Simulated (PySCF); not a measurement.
Gas-phase reaction: Si2N + 5 HF → SiF4.NH3 + SiH2F

Energies from PySCF (xtb for GFN2), thermal terms from the rigid-rotor harmonic-oscillator model, ideal gas at 1 bar. † marks an energy on the PBE0/def2-TZVP geometry and frequencies; other levels use their own. 6-31G* has spherical d functions here. Open shells (unrestricted): Si2N (multiplicity 2, electronic degeneracy 4), SiH2F (multiplicity 2); the rest are closed-shell singlets. GFN2 has no spin-polarisation term. Spin-orbit splitting is ignored; it lowers the true energy and changes the entropy of Si2N. B3LYP is the form with VWN-RPA correlation. Adducts (SiF4.NH3) have no counterpoise correction, and HF, PBE, BLYP, B3LYP and PBE0 lack dispersion. SiF4.NH3, SiH2F: computed as isolated molecules; such fragments, hydroxides, amides, oligomers or adducts are transient or little studied in the gas. The harmonic model lacks anharmonicity and excited electronic states, which grow with temperature; levels with a mode under 35 cm⁻¹ are left out. Internal rotation in SiF4.NH3 is treated as a harmonic vibration of one conformer, which makes the entropy rough.

ΔH° and ΔS° at 298 K: B3LYP/6-31G* -1044 kJ, -534 J/K; BLYP/def2-TZVP† -827 kJ, -538 J/K; GFN2-xTB -1081 kJ, -516 J/K; PBE/def2-SVP -925 kJ, -531 J/K.

With the heat capacities included, give log10 K (1 bar) at 600, 1200, 1400, 1800, 2500 K from B3LYP/6-31G*, BLYP/def2-TZVP†, GFN2-xTB, PBE/def2-SVP.


```csv
T (K),B3LYP/6-31G*,BLYP/def2-TZVP†,GFN2-xTB,PBE/def2-SVP
600,62.8,43.7,67.0,52.6
1200,17.4,7.7,20.2,12.4
1400,11.0,2.7,13.6,6.8
1800,2.5,-3.9,4.9,-0.6
2500,-5.6,-10.2,-3.4,-7.7
```
